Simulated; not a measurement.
Output of an unnamed-code run (abridged):

```
WARN the atoms were moved onto the symmetric positions of the space group found under crystal.symmetry.tolerance 1.0e-5 (fractional …
WARN dft: RAYON_NUM_THREADS=1 ignored (pool sized by the plan → 1); use --threads N
Pseudopotentials: kind: paw
Pseudopotential: Cs, paw, valence charge 9
Pseudopotential: H, paw, valence charge 1
Pseudopotential: O, paw, valence charge 6
Crystal: 12 atoms, lattice volume = 570.830 Å³
Basis set: ecut = 420 eV, 11203 PW (Γ), exchange–correlation on 64×90×288 points (8 copies of the dense FFT grid, shifted against one another)
Bands: 44, of which v1, the nominal top of the filled ones, is band 32 counted from 1 (31 counted from 0)
Symmetry: 2 space group operations
Space group: P21 (ITA 4), of the structure as read, at distance tolerance 8.3e-5 Å
k-points: 9 of 20 (time reversal used)
PAW frozen core: Cs, regenerated for the run's functional, and the local potential with it
PAW frozen core: O, regenerated for the run's functional, and the local potential with it
Initial density: superposition of atomic densities (neutral atoms: chi_scale 0, normalization atom), corrected by the library's trained network
Initial wavefunctions: pseudopotential atomic-orbital guess
Eigensolver: davidson
Functional: x = pbesol(κ = 0.804, μ = 0.12345679012345678), c = pbesol(β = 0.046)
SCF iter   1: F=—  HF=-24653.830053 eV  |F-HF|=—  |Δ(HF+E_count)|=         —  Δρ=4.80e-3  dr2=1.33e-1  ethr=1.77e-3  ⟨swp⟩=12.7  Hψ=2479  notcnv=0  defer=7
all-band conjugate gradients solve this SCF's bands
preconditioner: auto → Resta (q_TF=auto, 1.895 Å⁻¹)
SCF iter   2: F=—  HF=-24653.812259 eV  |F-HF|=—  |Δ(HF+E_count)|=   1.78e-2  Δρ=2.75e-3  dr2=3.26e-2  ethr=2.08e-4  ⟨swp⟩=2.7  Hψ=805  notcnv=0  defer=45
SCF iter   3: F=—  HF=-24653.806148 eV  |F-HF|=—  |Δ(HF+E_count)|=   6.11e-3  Δρ=6.65e-4  dr2=2.67e-3  ethr=5.10e-5  ⟨swp⟩=2.0  Hψ=629  notcnv=0  defer=45
SCF iter   4: F=—  HF=-24653.808301 eV  |F-HF|=—  |Δ(HF+E_count)|=   2.15e-3  Δρ=2.23e-4  dr2=2.50e-4  ethr=4.17e-6  ⟨swp⟩=2.7  Hψ=709  notcnv=0  defer=45
SCF iter   5: F=—  HF=-24653.808434 eV  |F-HF|=—  |Δ(HF+E_count)|=   1.33e-4  Δρ=1.32e-4  dr2=8.27e-5  ethr=3.91e-7  ⟨swp⟩=2.4  Hψ=673  notcnv=0  defer=45
SCF iter   6: F=—  HF=-24653.808549 eV  |F-HF|=—  |Δ(HF+E_count)|=   1.15e-4  Δρ=3.61e-5  dr2=5.95e-6  ethr=1.29e-7  ⟨swp⟩=2.0  Hψ=648  notcnv=0  defer=45
SCF iter   7: F=—  HF=-24653.808554 eV  |F-HF|=—  |Δ(HF+E_count)|=   5.31e-6  Δρ=8.53e-6  dr2=3.08e-7  ethr=9.30e-9  ⟨swp⟩=2.3  Hψ=622  notcnv=0  defer=45
SCF iter   8: F=-24653.808555 eV  HF=-24653.808555 eV  |F-HF|=2.99e-8  |Δ(HF+E_count)|=   7.08e-7  Δρ=1.53e-6  dr2=1.69e-8  ethr=1.56e-10  ⟨swp⟩=17.3  Hψ=2373  notcnv=0
SCF 1 converged in 8 iterations: F = -24653.808555 eV  dr2 = 1.69e-8
SCF converged after 8 iterations
Free energy (F): -24653.808555 eV
Harris-Foulkes:  -24653.808555 eV  (|F-HF|=2.99e-8)
Internal energy: -24653.808555 eV  (E = F + TS)
E sigma→0 (E₀):  -24653.808555 eV
Fermi energy:    1.191161 eV
--- Per-component energies (eV) ---
  E_band       = -509.920291
  E_kinetic    = 1323.144500
  E_local      = -20646.633245  (includes V_loc(G=0)·N_el)
  E_nonlocal   = 324.856241
  E_hartree    = 9823.781135
  E_xc         = -1019.702332
  E_vxc        = -927.190872  (∫ρ·V_xc dr)
  E_paw        = -20544.977972  (= ΣΔE_a)
  E_vpaw       = -231.664324  (= ΣTr[D̂ρ^β])
  E_aug_tail   = 0.004837  (compensation charges beyond the density's cutoff)
  E_ewald      = 6085.000490
  E_core_change = 0.717792  (= ΣΔE_core)
  E_smearing   = -0.000000  (= −TS)
  E_closure    = 0.000000  (closes the sum)
  Σ components = -24653.808555   (vs F -24653.808555, Δ=0.00e0)
--- Forces (eV/Å), atoms counted from 1 ---
  atom   1  Cs     0.04267471     0.17040894    -0.05339822
  atom   2  Cs     0.01779654    -0.12048322     0.45504218
  atom   3  Cs     0.01779654     0.12048322    -0.45504218
  atom   4  Cs     0.04267471    -0.17040894     0.05339822
  atom   5  H      0.41472792    -0.60602542    -0.41263091
  atom   6  H      0.61886115     0.25226890    -0.03921465
  atom   7  H      0.61886115    -0.25226890     0.03921465
  atom   8  H      0.41472792     0.60602542     0.41263091
  atom   9  O     -0.48685467     0.89244354     0.11504834
  atom  10  O     -0.60722283    -0.50443032     0.02375140
  atom  11  O     -0.60722283     0.50443032    -0.02375140
  atom  12  O     -0.48685467    -0.89244354    -0.11504834
  max |Σ_I F_I| component: 3.44e-5 eV/Å
--- Stress (GPa, compression-positive) ---
       -0.083717       0.000000       0.000000
        0.000000      -1.350987       0.368207
        0.000000       0.368207      -0.525167
  P = ⅓ Tr σ = -0.6533 GPa (-6.533 kbar)
  The stress holds the Pulay correction. Without it, at fixed plane waves, as pw.x and ABINIT print it: P = -0.7702 GPa
--- Band table (eV; the first three rows and the last of 9) ---
  k-point 0: bands = ["-21.2415", "-21.2387", "-20.1863", "-19.9228", "-16.7116", "-16.6322", "-16.0703", "-16.0676", "-8.2804", "-8.2456", "-7.9674", "-7.9448", "-7.9366", "-7.9176", "-7.5705", "-7.0460", "-6.8755", "-6.8163", "-6.4304", "-6.3986", [...]
  k-point 1: bands = ["-21.2394", "-21.2371", "-20.1492", "-19.9591", "-16.7193", "-16.6602", "-16.0659", "-16.0631", "-8.2760", "-8.2381", "-7.9306", "-7.9168", "-7.9106", "-7.9090", "-7.4127", "-6.9800", "-6.9637", "-6.8050", "-6.5260", "-6.4232", [...]
  k-point 2: bands = ["-21.2374", "-21.2355", "-20.0788", "-20.0287", "-16.7189", "-16.6953", "-16.0621", "-16.0589", "-8.2850", "-8.2207", "-7.9227", "-7.9107", "-7.8705", "-7.8607", "-7.1555", "-7.1068", "-6.8344", "-6.6899", "-6.6607", "-6.6478", [...]
  k-point 8: bands = ["-21.2075", "-21.2070", "-20.0249", "-20.0097", "-16.5963", "-16.5888", "-16.2185", "-16.2031", "-8.3060", "-8.2899", "-8.2635", "-8.2299", "-7.8448", "-7.8348", "-7.4617", "-7.4426", "-6.9649", "-6.9593", "-6.4478", "-6.4232", [...]
```

The structure:

```xyz
12
Lattice="4.4908 0.0000 0.0000 0.0000 6.0696 0.0000 0.0000 0.0000 20.9425" Properties=species:S:1:pos:R:3 pbc="T T T"
Cs     1.1825     0.0122     9.9138
Cs     3.4278     4.4780     7.0000
Cs     1.1825     4.5520    13.9425
Cs     3.4278     2.9483    11.0287
H      1.7622     2.5953     8.5899
H      4.0076     1.8949     8.3239
H      1.7622     1.0656    12.6186
H      4.0076     0.3651    12.3526
O      1.0534     3.2176     8.8262
O      3.2988     1.2727     8.0877
O      1.0534     1.6878    12.8548
O      3.2988     5.8125    12.1163
```

Write an input that gives this output.

Other spellings and defaults could give the same log, and not every line can be read from it. The input that was run (DFT, PBEsol, plane waves, default PAW files made with PBE):

Input for the unnamed code:
```yaml
# CsHO
crystal:
  lattice:
    - [4.490757, 0.000000, 0.000000]
    - [0.000000, 6.069580, 0.000000]
    - [0.000000, 0.000000, 20.942494]
  atoms:
    - { symbol: Cs, position: [0.263310, 0.002012, 0.473382] }
    - { symbol: Cs, position: [0.763310, 0.737783, 0.334249] }
    - { symbol: Cs, position: [0.263310, 0.749971, 0.665751] }
    - { symbol: Cs, position: [0.763310, 0.485743, 0.526618] }
    - { symbol: H, position: [0.392400, 0.427598, 0.410166] }
    - { symbol: H, position: [0.892400, 0.312198, 0.397465] }
    - { symbol: H, position: [0.392400, 0.175557, 0.602535] }
    - { symbol: H, position: [0.892400, 0.060157, 0.589834] }
    - { symbol: O, position: [0.234580, 0.530116, 0.421449] }
    - { symbol: O, position: [0.734580, 0.209680, 0.386186] }
    - { symbol: O, position: [0.234580, 0.278075, 0.613814] }
    - { symbol: O, position: [0.734580, 0.957639, 0.578551] }
basis:
  ecutwfc: 420.0 eV
kpoints:
  mp_grid: { grid: [5, 4, 1] }
hamiltonian:
  xc: pbesol
  pseudopotentials: { kind: paw }
scf:
  occupations: { method: fermi_dirac, width: 0.05 eV }
output:
  forces: true
  eigenvalues: true
  stress: true
```

The starting cell comes from a database of computed structures (which also holds hypothetical and non-ambient phases and stackings), without a prior relaxation at this level. The slab is cut from that crystal, and its faces are unrelaxed. Its lattice was rescaled by up to half a per cent. Spin polarisation is off, though cut faces can carry moments; a gap of a slab can lie between surface states. Forces in this geometry exceed 1 eV/Å.

The unnamed code is an electronic-structure program.
